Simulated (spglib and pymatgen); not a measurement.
# CaCo(SiO3)2 structure problem

```
CELL_PARAMETERS angstrom
      4.96431    -4.51929     0.00000
      4.96431     4.51929     0.00000
     -1.44717     0.00000     5.11976
ATOMIC_POSITIONS crystal
  Ca 0.70344 0.29656 0.75000
  Ca 0.29656 0.70344 0.25000
  Co 0.90616 0.09384 0.25000
  Co 0.09384 0.90616 0.75000
  Si 0.37958 0.19462 0.23113
  Si 0.62042 0.80538 0.76887
  Si 0.80538 0.62042 0.26887
  Si 0.19462 0.37958 0.73113
  O  0.36842 0.33154 0.99546
  O  0.63158 0.66846 0.00454
  O  0.66846 0.63158 0.50454
  O  0.33154 0.36842 0.49546
  O  0.61053 0.11381 0.32313
  O  0.38947 0.88619 0.67687
  O  0.88619 0.38947 0.17687
  O  0.11381 0.61053 0.82313
  O  0.02845 0.20609 0.64635
  O  0.97155 0.79391 0.35365
  O  0.79391 0.97155 0.85365
  O  0.20609 0.02845 0.14635
```

Task: Give the reciprocal lattice vectors (with 2π) and the volume of the Brillouin zone.

Result: rows in 1/Å:
```
 0.6328  -0.6952   0.1789
 0.6328   0.6952   0.1789
 0.0000   0.0000   1.2272
```

Zone volume 1.080 Å⁻³.

Task: Reduce the Γ-centred 6×6×8 Monkhorst–Pack mesh by symmetry and time reversal: how many points are left?

Result: 89 of 288.

The structure is the DFT-relaxed one (GGA, GGA+U or r2SCAN) of Materials Project entry mp-18894. Analysis: spglib and pymatgen, 0.01 Å.
